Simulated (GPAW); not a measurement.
# Near-edge structure at the Se K edge of zinc-blende (ZnSe)₁₋ₓ(BeSe)ₓ at x = 0.5

Aim: the Se K edge in zinc-blende (ZnSe)₁₋ₓ(BeSe)ₓ at x = 0.5, one member of a composition series.

Calculated with GPAW 26.7.0; X-ray absorption from dipole matrix elements to empty bands, plane-wave PAW LDA.

## 1. The starting structure

The cell holds 16 atoms: 4 Be, 8 Se and 4 Zn. Cell: a = 7.642 Å, b = 7.642 Å, c = 7.642 Å, α = 60.0°, β = 60.0°, γ = 60.0°. 16-atom zinc-blende cell, 4 of 8 Zn sites taken by Be at random, lattice constants typed for the ends and interpolated (Vegard).

## 2. Relaxation

The cell was built by hand, so its atoms are relaxed first: near-edge features follow bond lengths closely.

relax.py

```python
import numpy as np
from ase import Atoms
from ase.parallel import parprint, paropen
from gpaw import GPAW, PW, FermiDirac, Mixer, MixerDif, setup_paths
from ase.optimize import BFGS

atoms = Atoms('BeSeZnSeBeSeBeSeBeSeZnSeZnSeZnSe',
    cell=[[0, 5.4035, 5.4035],
     [5.4035, 0, 5.4035],
     [5.4035, 5.4035, 0]],
    scaled_positions=[[0.998263, 0.996523, 0.999472],
     [0.123863, 0.123383, 0.12774],
     [0.00008, 0.001436, 0.502574],
     [0.127043, 0.124, 0.629438],
     [0.998822, 0.500802, 0.001383],
     [0.124756, 0.625801, 0.124431],
     [0.003319, 0.499552, 0.500095],
     [0.122859, 0.625438, 0.626078],
     [0.500716, 0.999563, 0.999754],
     [0.622152, 0.122162, 0.123575],
     [0.499961, 0.995861, 0.496109],
     [0.625925, 0.125174, 0.624399],
     [0.501475, 0.499105, 0.000456],
     [0.62543, 0.628298, 0.125555],
     [0.502455, 0.498144, 0.498322],
     [0.625775, 0.625018, 0.62518]],
    pbc=True)
atoms.calc = GPAW(legacy_gpaw=True, mode=PW(400, force_complex_dtype=True), xc='LDA', setups={},
    kpts={'size': (3, 3, 3), 'gamma': True}, occupations=FermiDirac(0.08),
    charge=0, mixer=Mixer(0.1, 5, 50), maxiter=150,
    convergence={'density': 0.0001, 'eigenstates': 1e-6}, txt='relax.txt')
steps = []
opt = BFGS(atoms, logfile='-')
opt.attach(lambda: steps.append([atoms.get_potential_energy(), float(np.linalg.norm(atoms.get_forces(), axis=1).max())]))
done = opt.run(fmax=0.05, steps=30)
out = dict(done=bool(done), steps=steps, frac=atoms.get_scaled_positions().tolist())
import json
with paropen('out.json', 'w') as f:
    json.dump(out, f)
```

Run with:

```sh
$ OMP_NUM_THREADS=1 mpirun -n 4 gpaw python relax.py
```

Numbers of over 12 decimals in the logs are rounded to 6 here.

The log of the run:

```text
Input parameters:
  convergence: {density: 0.0001,
                eigenstates: 1e-06}
  kpts: {gamma: True,
         size: (3, 3, 3)}
  maxiter: 150
  mixer: {backend: pulay,
          beta: 0.1,
          method: separate,
          nmaxold: 5,
          weight: 50}
  mode: {ecut: 400.0,
         force_complex_dtype: True,
         name: pw}
  occupations: {fixmagmom: False,
                name: fermi-dirac,
[...]
14 Zn    0.00483   -0.00038    0.00054
 15 Se    0.02551   -0.00933   -0.02126
Step     Time          Energy          fmax
BFGS:    0 03:09:05      -68.357668        1.470794
BFGS:    1 03:09:32      -68.557568        1.205216
BFGS:    2 03:10:05      -68.983842        0.192382
BFGS:    3 03:10:24      -68.986897        0.140094
BFGS:    4 03:10:45      -68.989438        0.089154
BFGS:    5 03:11:07      -68.991112        0.051056
BFGS:    6 03:11:28      -68.991724        0.038617
[key lines of the parts left out:]
Converged after 7 iterations.
Dipole moment: (-33.692154, -36.301558, -33.584656) |e|*Ang
Free energy:    -68.991724
Fermi level: 5.37732
```

It took 3.2 min on 4 MPI ranks of Arm Neoverse V1, shared host; peak memory 0.32 GiB; 13 min of CPU time.

In 6 steps the energy fell by 634 meV (energies extrapolated to zero smearing) and the largest force to 0.039 eV/Å. Atom 16 (Se; the text counts from 1, the script from 0) is among those that moved most, by 0.13 Å.

## 3. Ground state of the crystal

A plain self-consistent run shows whether there is a gap, which decides the set-up of the core-hole run.

scf.py

```python
import numpy as np
from ase import Atoms
from ase.parallel import parprint, paropen
from gpaw import GPAW, PW, FermiDirac, Mixer, MixerDif, setup_paths
from gpaw.test import gen
setup_paths.insert(0, '.')
gen('Se', name='nch1s', xcname='LDA', corehole=(1, 0, 0), write_xml=True)
from gpaw.mpi import world
world.barrier()

atoms = Atoms('BeSeZnSeBeSeBeSeBeSeZnSeZnSeZnSe',
    cell=[[0, 5.4035, 5.4035],
     [5.4035, 0, 5.4035],
     [5.4035, 5.4035, 0]],
    scaled_positions=[[0.998464, 0.9988834, 0.0008827],
     [0.1289004, 0.1296976, 0.1103284],
     [0.0017975, 0.0006798, 0.5003547],
     [0.114123, 0.1366685, 0.6380815],
     [0.9996163, 0.4996798, 0.0002753],
     [0.1097476, 0.6292261, 0.1308755],
     [0.0009166, 0.4995898, 0.501518],
     [0.1135691, 0.6135347, 0.6375674],
     [0.4993561, 0.0002257, 0.9982247],
     [0.6359726, 0.1126804, 0.1119694],
     [0.5001196, 0.9985494, 0.4975181],
     [0.618228, 0.117456, 0.6436582],
     [0.4995475, 0.4995887, 0.0021313],
     [0.6368412, 0.6373059, 0.1133811],
     [0.4995688, 0.4998146, 0.4993447],
     [0.6463139, 0.6165309, 0.6184941]],
    pbc=True)
atoms.calc = calc = GPAW(legacy_gpaw=True, mode=PW(400, force_complex_dtype=True), xc='LDA', setups={3: 'nch1s'},
    kpts={'size': (3, 3, 3), 'gamma': True}, occupations=FermiDirac(0.05),
    charge=0, mixer=Mixer(0.1, 5, 50), maxiter=150,
    convergence={'density': 0.0001, 'eigenstates': 1e-6}, txt='scf.txt')
energy = atoms.get_potential_energy() + calc.get_reference_energy()
ef = calc.get_fermi_level()
out = dict(energy=energy, fermi=ef, forces=atoms.get_forces().tolist())
parprint(f'all-electron energy {energy:.4f} eV, Fermi level {ef:.4f} eV')
ev = np.array([[calc.get_eigenvalues(k, s) for k in range(len(calc.get_ibz_k_points()))] for s in range(calc.get_number_of_spins())])
out['homo'], out['lumo'], out['counts'] = ev[ev < ef].max(), ev[ev > ef].min(), sorted(set((ev < ef).sum((0, 2)).tolist()))
out['filled'] = (ev[:, 0] < ef).sum(1).tolist()
import json
with paropen('out.json', 'w') as f:
    json.dump(out, f)
```

Run with:

```sh
$ OMP_NUM_THREADS=1 mpirun -n 4 gpaw python scf.py
```

The log of the run:

```text
Input parameters:
  convergence: {density: 0.0001,
                eigenstates: 1e-06}
  kpts: {gamma: True,
         size: (3, 3, 3)}
  maxiter: 150
  mixer: {backend: pulay,
          beta: 0.1,
          method: separate,
          nmaxold: 5,
          weight: 50}
  mode: {ecut: 400.0,
         force_complex_dtype: True,
         name: pw}
  occupations: {fixmagmom: False,
                name: fermi-dirac,
                width: 0.05}
  setups: {3: nch1s}

Initialize ...

[... PAW data sets ...]

Reference energy: -724861.749718  # eV

Spin-paired calculation

[... convergence settings ...]
Symmetries present (total): 1
  [... symmetry matrices ...]

27 k-points: 3 x 3 x 3 Monkhorst-Pack grid
14 k-points in the irreducible part of the Brillouin zone
       k-points in crystal coordinates                weights
   0:     0.00000000    0.00000000    0.00000000          1/27
   1:     0.00000000    0.00000000    0.33333333          2/27
   2:     0.00000000    0.33333333   -0.33333333          2/27
   3:     0.00000000    0.33333333    0.00000000          2/27
   4:     0.00000000    0.33333333    0.33333333          2/27
   5:     0.33333333   -0.33333333   -0.33333333          2/27
   6:     0.33333333   -0.33333333    0.00000000          2/27
   7:     0.33333333   -0.33333333    0.33333333          2/27
   8:     0.33333333    0.00000000   -0.33333333          2/27
   9:     0.33333333    0.00000000    0.00000000          2/27
          ...
  13:     0.33333333    0.33333333    0.33333333          2/27

Wave functions: Plane wave expansion
  Cutoff energy: 400.000 eV
  Number of coefficients (min, max): 5714, 5769
  Pulay-stress correction: 0.000000 eV/Ang^3 (de/decut=0.000000)
  Using FFTW library
  Wavefunction extrapolation:
    Improved wavefunction reuse through dual PAW basis

Occupation numbers: Fermi-Dirac:
  width: 0.0500  # eV

Eigensolver
   Davidson(niter=2)

Densities:
  Coarse grid: 36*36*36 grid
  Fine grid: 72*72*72 grid
  Total Charge: 0.000000

Density mixing:
  Method: separate
  Backend: pulay
  Linear mixing parameter: 0.1
  old densities: 5
  Width of damping distribution: 1.1
  Damping of long wavelength oscillations: 50

[... Hamiltonian set-up ...]
Number of atoms: 16
Number of atomic orbitals: 84
Number of bands in calculation: 67
Number of valence electrons: 104
Bands to converge: occupied

... initialized

Initializing position-dependent things.

Density initialized from atomic densities
Creating initial wave functions:
  67 bands from LCAO basis set

                    Be

              Be        Se Zn

                Se
                    Zn
                  Se
            Zn        Be
         Se            Se
              Se
                   Be
                Se

       Se   Zn

Atomic positions and initial magnetic moments

Positions:
   0 Be     5.402236    5.399970   10.792667    ( 0.0000,  0.0000,  0.0000)
   1 Se     1.296980    1.292673    1.397334    ( 0.0000,  0.0000,  0.0000)
   2 Zn     2.707340    2.713379    0.013386    ( 0.0000,  0.0000,  0.0000)
   3 Se     4.186362    4.064537    1.355152    ( 0.0000,  0.0000,  0.0000)
   4 Be     2.701507    5.402914    8.101446    ( 0.0000,  0.0000,  0.0000)
   5 Se     4.107209    1.300207    3.993044    ( 0.0000,  0.0000,  0.0000)
   6 Be     5.409486    2.714905    2.704486    ( 0.0000,  0.0000,  0.0000)
[...]
13 Se     4.056337    4.053826    6.884854    ( 0.0000,  0.0000,  0.0000)
  14 Zn     5.398957    5.397629    5.400168    ( 0.0000,  0.0000,  0.0000)
  15 Se     6.673458    6.834390    6.823782    ( 0.0000,  0.0000,  0.0000)

Unit cell:
           periodic     x           y           z      points  spacing
  1. axis:    yes    0.000000    5.403500    5.403500    36     0.1733
  2. axis:    yes    5.403500    0.000000    5.403500    36     0.1733
  3. axis:    yes    5.403500    5.403500    0.000000    36     0.1733

  Lengths:   7.641703   7.641703   7.641703
  Angles:   60.000000  60.000000  60.000000

Effective grid spacing dv^(1/3) = 0.1891

iter:   1   -70.159067
iter:   2   -70.004342   -0.58  -1.17
iter:   3   -69.138054   -1.33  -1.22
iter:   4   -69.126924   -1.84  -1.44
iter:   5   -69.024128   -2.32  -1.58
iter:   6   -68.999161   -3.36  -2.16
iter:   7   -68.994591c  -3.26  -2.25
iter:   8   -68.993159c  -3.95  -2.76
iter:   9   -68.991874c  -4.10  -2.77
iter:  10   -68.991779c  -5.01  -3.25
iter:  11   -68.991837c  -4.88  -3.30
iter:  12   -68.991701c  -5.28  -3.50
iter:  13   -68.991699c  -6.63c -3.82
iter:  14   -68.991704c  -6.59c -3.98
iter:  15   -68.991693c  -6.41c -4.08c

Converged after 15 iterations.

Dipole moment: (-33.690724, -36.299790, -33.583308) |e|*Ang

Energy contributions relative to reference atoms: (reference = -724861.749718)

Kinetic:        +97.988701
Potential:      -86.273550
External:        +0.000000
XC:             -80.029220
Entropy (-ST):   -0.000000
Local:           -0.677624
SIC:             +0.000000
--------------------------
Free energy:    -68.991693
Extrapolated:   -68.991693

Showing only first 2 kpts
 Kpt  Band  Eigenvalues  Occupancy
  0    50      4.22052    2.00000
  0    51      4.23672    2.00000
  0    52      6.45049    0.00000
  0    53      6.63683    0.00000

  1    50      3.96041    2.00000
  1    51      3.98382    2.00000
  1    52      7.24777    0.00000
  1    53      7.37908    0.00000

Fermi level: 5.30226

Gap: 2.214 eV
Transition (v -> c):
  (s=0, k=0, n=51, [0.00, 0.00, 0.00]) -> (s=0, k=0, n=52, [0.00, 0.00, 0.00])
No difference between direct/indirect transitions

Forces in eV/Ang:
  0 Be    0.00605    0.00928    0.02988
  1 Se   -0.00574   -0.00107    0.01184
  2 Zn   -0.02717   -0.02053   -0.00990
  3 Se   -0.01819   -0.01643   -0.01041
  4 Be   -0.00061    0.00145    0.00317
  5 Se    0.00784   -0.00244   -0.00116
  6 Be   -0.01514    0.00843   -0.00045
[...]
13 Se   -0.01344   -0.00512   -0.01342
 14 Zn    0.00419   -0.00177    0.00141
 15 Se    0.02139   -0.00872   -0.01628
Scalar-relativistic atomic LDA calculation for Se (Selenium, Z=34)
Core hole in 1s state (1s occupation: 2.0)
600 radial gridpoints.
|------------------------------------------------|
|------------------------------------------------|
[... the atom generator's iteration count ...]

Energy contributions:
-------------------------
Kinetic:    +2473.673807
XC:           -84.568572
Potential:  -4815.191637
-------------------------
Total:      -2426.086403

state      eigenvalue         ekin         rmax
-----------------------------------------------
1s^2.0 :  -458.454063   585.610500        0.029
2s^2.0 :   -58.944272   113.958427        0.165
2p^6.0 :   -51.926385   111.024402        0.132
3s^2.0 :    -7.811225    26.858720        0.503
3p^6.0 :    -5.612216    24.321149        0.500
3d^10.0:    -1.962010    19.216000        0.451
4s^2.0 :    -0.642093     3.714776        1.502
4p^4.0 :    -0.244602     2.288913        1.798
-----------------------------------------------
(units: Bohr and Hartree)

Generating PAW setup
Kinetic energy of the core from tauc = 2487.595922
Cutoffs:
rc(s)=1.600
rc(p)=1.900
rc(d)=1.600
rc(vbar)=1.440
rc(comp)=1.600
rc(nct)=1.900

Kinetic energy of the core states: 2457.088603
Charge: 0.0
Core electrons: 28.0
Valence electrons: 6.0
Pseudo-core charge: 1.089569
Shape function alpha=3.906
Pseudo-electron charge 7.390631
state    eigenvalue         norm
--------------------------------
4s(2) :    -0.642093     1.095786
*s    :     0.357907
4p(4) :    -0.244602     1.027373
*p    :     0.755398
*d    :     0.000000
--------------------------------

Diagonalizing with gridspacing h=0.050

state   all-electron     PAW
-------------------------------
4s:      -0.642093    -0.642657
4p:      -0.244602    -0.244988
*d:                    0.040490
*f:                    0.073581
-------------------------------
all-electron energy -724930.7414 eV, Fermi level 5.3023 eV
```

Run time: 51 s. Hardware: 4 MPI ranks; peak memory 0.31 GiB; 3.4 min of CPU time.

The mesh shows a gap of 2.21 eV. The excited electron is kept all the same, so that all members of the series, with or without a gap, are treated alike.

## 4. Reference energy of the cell

The photon energy needs a difference of total energies, so the cell and mesh of the coming hole run are first run without a hole.

Changes to scf.py since step 3:

```diff
@@ -32,3 +32,3 @@
 atoms.calc = calc = GPAW(legacy_gpaw=True, mode=PW(400, force_complex_dtype=True), xc='LDA', setups={3: 'nch1s'},
-    kpts={'size': (3, 3, 3), 'gamma': True}, occupations=FermiDirac(0.05),
+    kpts={'size': (3, 3, 3), 'gamma': True}, occupations=FermiDirac(0.02),
     charge=0, mixer=Mixer(0.1, 5, 50), maxiter=150,
```

The log of the run:

```text
Input parameters:
  convergence: {density: 0.0001,
                eigenstates: 1e-06}
  kpts: {gamma: True,
         size: (3, 3, 3)}
  maxiter: 150
  mixer: {backend: pulay,
          beta: 0.1,
          method: separate,
          nmaxold: 5,
          weight: 50}
  mode: {ecut: 400.0,
         force_complex_dtype: True,
         name: pw}
  occupations: {fixmagmom: False,
                name: fermi-dirac,
[...]
4s(2) :    -0.642093     1.095786
*s    :     0.357907
4p(4) :    -0.244602     1.027373
*p    :     0.755398
*d    :     0.000000
--------------------------------

Diagonalizing with gridspacing h=0.050

state   all-electron     PAW
-------------------------------
4s:      -0.642093    -0.642657
4p:      -0.244602    -0.244988
*d:                    0.040490
*f:                    0.073581
-------------------------------
all-electron energy -724930.7414 eV, Fermi level 5.1531 eV
[key lines of the parts left out:]
Converged after 15 iterations.
Dipole moment: (-33.690724, -36.299790, -33.583308) |e|*Ang
Free energy:    -68.991693
Fermi level: 5.15314
```

It took 51 s on 4 MPI ranks; peak memory 0.31 GiB; 3.4 min of CPU time.

Reference energy: -724930.741 eV with the cores included.

(Continued in part 2 of 3.)

[Banner, clock and machine lines of the logs are left out without a mark of their own.]

[Logs are printed without paths, hosts, clocks, repeated set-up lines and the standing remarks that a program may print on its own settings, such as how far it seeks lower states.]

[Hosts, paths, dates, database ids (printed as entryN), source tags and the programs' standing remarks are cut or masked in the printed files.]

[Lists of maxima count a maximum above −3 eV only where it reaches 4 % of the highest in the window and stands out from its surroundings by 2 % of it (1.5 % where it reaches 55 %); shoulders and weaker maxima are passed over, and of the rest the first, up to two pre-edge ones and the few strongest are named.]
